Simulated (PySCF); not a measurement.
Gas-phase reaction: 2 ZrCl₃OH + HO₂ + HCl = 2 ZrCl₂(OH)₂ + 3 Cl

Computed with PySCF and rigid-rotor harmonic-oscillator thermochemistry at 1 bar. † marks an energy on the PBE0/def2-TZVP geometry and frequencies; other levels use their own. CCSD(T) freezes the core. Open shells (unrestricted): HO₂ (multiplicity 2), Cl (multiplicity 2, electronic degeneracy 6); the rest are closed-shell singlets. Spin-orbit splitting is ignored; it lowers the true energy and changes the entropy of Cl. B3LYP is the form with VWN-RPA correlation. Zr: scalar-relativistic def2 core potential, no spin-orbit coupling. ZrCl₃OH, ZrCl₂(OH)₂: computed as isolated molecules; such fragments, hydroxides, amides, oligomers or adducts are transient or little studied in the gas. CCSD(T) isn't extrapolated to the basis-set limit; its ΔH°(298 K) is 134.5 kJ in def2-SVP and 172.3 kJ in def2-TZVPP. The harmonic model lacks anharmonicity and excited electronic states, which grow with temperature; levels with a mode under 35 cm⁻¹ are left out. Soft modes under 120 cm⁻¹ make the harmonic entropy rough for ZrCl₃OH, ZrCl₂(OH)₂.

```json
[
 {"level": "B3LYP/def2-TZVP†", "ΔE electronic, kJ": "185", "ΔH°(298 K), kJ": "191", "ΔS°(298 K), J/K": "106", "ΔG°(2500 K), kJ": "-138"},
 {"level": "CCSD(T)/def2-TZVPP†", "ΔE electronic, kJ": "166", "ΔH°(298 K), kJ": "172", "ΔS°(298 K), J/K": "106", "ΔG°(2500 K), kJ": "-157"},
 {"level": "PBE/def2-SVP", "ΔE electronic, kJ": "252", "ΔH°(298 K), kJ": "260", "ΔS°(298 K), J/K": "99", "ΔG°(2500 K), kJ": "-48"},
 {"level": "PBE0/def2-QZVP†", "ΔE electronic, kJ": "217", "ΔH°(298 K), kJ": "223", "ΔS°(298 K), J/K": "106", "ΔG°(2500 K), kJ": "-106"},
 {"level": "r2SCAN/def2-TZVP†", "ΔE electronic, kJ": "229", "ΔH°(298 K), kJ": "235", "ΔS°(298 K), J/K": "106", "ΔG°(2500 K), kJ": "-95"}
]
```
ΔH° is lowest at CCSD(T)/def2-TZVPP† and highest at PBE/def2-SVP. No reference value is set beside these.
